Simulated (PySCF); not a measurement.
Gas-phase reaction: 2 SiH2F + SiF2 + 2 F2O → SiH2F2 + 2 SiF3OH

Computed with PySCF and rigid-rotor harmonic-oscillator thermochemistry at 1 bar. † marks an energy on the PBE0/def2-TZVP geometry and frequencies; other levels use their own. MP2 and CCSD(T) freeze the core. 6-31G* has spherical d functions here. Open shells (unrestricted): SiH2F (multiplicity 2); the rest are closed-shell singlets. B3LYP is the form with VWN-RPA correlation. SiH2F, SiF3OH: computed as isolated molecules; such fragments, hydroxides, amides, oligomers or adducts are transient or little studied in the gas. MP2 isn't extrapolated to the basis-set limit; its ΔH°(298 K) is -2870.6 kJ in def2-SVP and -3017.9 kJ in def2-TZVPP. CCSD(T) isn't extrapolated to the basis-set limit; its ΔH°(298 K) is -2737.4 kJ in def2-SVP and -2893.3 kJ in def2-TZVPP. The harmonic model lacks anharmonicity and excited electronic states, which grow with temperature; levels with a mode under 35 cm⁻¹ are left out. Internal rotation in SiF3OH is treated as a harmonic vibration of one conformer, which makes the entropy rough.

| level | ΔE electronic, kJ | ΔH°(298 K), kJ | ΔS°(298 K), J/K | ΔG°(2000 K), kJ |
|---|---|---|---|---|
| B3LYP/6-31G* | -2700 | -2657 | -348 | -1999 |
| BLYP/def2-TZVP† | -2662 | -2619 | -354 | -1953 |
| CCSD(T)/def2-SVP† | -2780 | -2737 | -354 | -2071 |
| HF/6-31G* | -2938 | -2897 | -349 | -2245 |
| MP2/def2-SVP† | -2914 | -2871 | -354 | -2205 |
| PBE/def2-SVP | -2577 | -2534 | -349 | -1875 |
| PBE0/def2-QZVP† | -2858 | -2815 | -354 | -2149 |
| PBE0/def2-SVP† | -2734 | -2691 | -354 | -2025 |
| PBE0/def2-TZVP | -2837 | -2794 | -354 | -2128 |
| ωB97M-V/def2-TZVP† | -2898 | -2855 | -354 | -2189 |
ΔH° is lowest at HF/6-31G* and highest at PBE/def2-SVP. No reference value is set beside these.
